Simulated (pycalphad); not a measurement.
An equivalent pycalphad script:

```python
from pycalphad import Database, equilibrium, calculate, variables as v
import numpy as np
db = Database('COST507.tdb')
comps = ['AL', 'ZR', 'VA']
phases = ['AL2ZR', 'AL2ZR3', 'AL3ZR', 'AL3ZR2', 'AL3ZR5', 'AL4ZR5', 'ALZR', 'ALZR2', 'ALZR3', 'BCC_A2', 'FCC_A1', 'HCP_A3', 'LIQUID', 'OMEGA']
eq = equilibrium(db, comps, phases, {v.X('ZR'): 0.918, v.T: np.arange(2350, 499, -40), v.P: 101325, v.N: 1}, output=['HM', 'SM'])
```

CALPHAD calculation (pycalphad, COST 507 light-alloy database (1999)), 1 atm. These are 1990s assessments: newer ones move some temperatures and phases. Phase fractions are per mole of atoms. Kinetics are ignored, which matters at the lower temperatures.

Results at three of the temperatures:

```
T = 1670.00 K, P = 101325 Pa, N = 1 mol of atoms
G = -116511 J/mol, H = 37912 J/mol, S = 92.47 J/(mol K)  (SER reference)
chemical potentials (J/mol): Al -168725, Zr -111847
phase             fraction      x(Al)      x(Zr)
BCC_A2              1.0000     0.0820     0.9180
```

```
T = 1430.00 K, P = 101325 Pa, N = 1 mol of atoms
G = -94873 J/mol, H = 30633 J/mol, S = 87.77 J/(mol K)  (SER reference)
chemical potentials (J/mol): Al -150751, Zr -89882
phase             fraction      x(Al)      x(Zr)
BCC_A2              1.0000     0.0820     0.9180
```

```
T = 1070.00 K, P = 101325 Pa, N = 1 mol of atoms
G = -65149 J/mol, H = 15705 J/mol, S = 75.56 J/(mol K)  (SER reference)
chemical potentials (J/mol): Al -128643, Zr -59478
phase             fraction      x(Al)      x(Zr)
HCP_A3              1.0000     0.0820     0.9180
```

Changes of the phase set, refined by bisection:

```csv
T (K),phases above,phases below
2023.0,LIQUID,BCC_A2 + LIQUID
1875.0,BCC_A2 + LIQUID,BCC_A2
1196.3,BCC_A2,BCC_A2 + HCP_A3
1186.8,BCC_A2 + HCP_A3,HCP_A3
1040.6,HCP_A3,ALZR3 + HCP_A3
```

Database names, with the compositions (at.%) that they take in these runs: ALZR3: Zr 75 Al 25. BCC_A2 is bcc; HCP_A3 is hcp.
